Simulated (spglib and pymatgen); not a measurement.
**MnAlF5: one structure**

MnAlF5: orthorhombic, a = 3.5811 Å, b = 9.8861 Å, c = 9.4793 Å, α = 90.00°, β = 90.00°, γ = 90.00°.

Question: Compute d for (223) and (3 0 -1) and their interplanar angle.

Answer: d(223) = 1.486 Å, d(3 0 -1) = 1.184 Å, angle between normals 40.1°; both lie in the zone [-2 11 -6].

Question: Give the spacings of the planes (-2 1 1) and (1 0 -1) and the angle between them.

Answer: d(-2 1 1) = 1.732 Å, d(1 0 -1) = 3.350 Å, angle between normals 165.8°; both lie in the zone [-1 -1 -1].

Question: Give the spacings of the planes (1 -1 2) and (1 -1 3) and the angle between them.

Answer: d(1 -1 2) = 2.745 Å, d(1 -1 3) = 2.304 Å, angle between normals 11.4°; both lie in the zone [-1 -1 0].

Structure: Materials Project mp-28850, relaxed with DFT. (spglib and pymatgen; tolerance 0.01 Å.)
